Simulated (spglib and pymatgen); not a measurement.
Space group Pnma (No. 62); a = 13.526 Å, b = 5.991 Å, c = 7.160 Å, α = 90.00°, β = 90.00°, γ = 90.00°

```csv
atom,site,symmetry,x,y,z
Cs,4c,.m.,0.0705,0.2500,0.0955
Ga,8d,1,0.3441,0.0027,0.0937
Au,4c,.m.,0.2835,0.2500,0.3761
Au,4c,.m.,0.2094,0.7500,0.2891
Au,4c,.m.,0.0040,0.7500,0.4218
```

### Question
List all atoms of the conventional cell.

### Answer
24 atoms, in fractional coordinates:

```
atom       x       y       z
----  ------  ------  ------
Cs    0.0705  0.2500  0.0955
Cs    0.4295  0.7500  0.5955
Cs    0.5705  0.2500  0.4045
Cs    0.9295  0.7500  0.9045
Ga    0.1559  0.5027  0.5937
Ga    0.1559  0.9973  0.5937
Ga    0.3441  0.0027  0.0937
Ga    0.3441  0.4973  0.0937
Ga    0.6559  0.5027  0.9063
Ga    0.6559  0.9973  0.9063
Ga    0.8441  0.0027  0.4063
Ga    0.8441  0.4973  0.4063
Au    0.2165  0.7500  0.8761
Au    0.2835  0.2500  0.3761
Au    0.7165  0.7500  0.6239
Au    0.7835  0.2500  0.1239
Au    0.2094  0.7500  0.2891
Au    0.2906  0.2500  0.7891
Au    0.7094  0.7500  0.2109
Au    0.7906  0.2500  0.7109
Au    0.0040  0.7500  0.4218
Au    0.4960  0.2500  0.9218
Au    0.5040  0.7500  0.0782
Au    0.9960  0.2500  0.5782
```

Coordinates from mp-1191527 of the Materials Project (computed, not measured). Analysis: spglib and pymatgen, 0.01 Å.
